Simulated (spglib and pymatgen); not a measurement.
```
MnS
1.0
    3.95358     0.00000     0.00000
   -1.97679     3.42390     0.00000
    0.00000     0.00000     6.34253
Mn S
2 2
Direct
  0.33333   0.66667   0.99884
  0.66667   0.33333   0.49884
  0.66667   0.33333   0.12615
  0.33333   0.66667   0.62615
```

Problem. Compute the reciprocal basis b1, b2, b3 (a_i·b_j = 2π δ_ij).

Solution. rows in 1/Å:
```
1.5892  0.9175  0.0000
0.0000  1.8351  0.0000
0.0000  0.0000  0.9906
```

Zone volume 2.889 Å⁻³.

Problem. How many irreducible k-points remain of a Γ-centred 10×10×5 mesh, with time reversal?

Solution. 42 of 500.

Problem. Give a standard band path and its points in this reciprocal basis.

Solution. This is not unique; one that fits is the path of Hinuma et al. (seekpath, lattice type hP2): Γ–M, M–K, K–Γ, Γ–A, A–L, L–H, H–A, L–M, H–K.

| point | k1 | k2 | k3 |
|---|---|---|---|
| Γ | 0.0000 | 0.0000 | 0.0000 |
| M | 0.5000 | 0.0000 | 0.0000 |
| K | 0.3333 | 0.3333 | 0.0000 |
| A | 0.0000 | 0.0000 | 0.5000 |
| L | 0.5000 | 0.0000 | 0.5000 |
| H | 0.3333 | 0.3333 | 0.5000 |

Coordinates from mp-2562 of the Materials Project (computed, not measured). (spglib and pymatgen; tolerance 0.01 Å.)
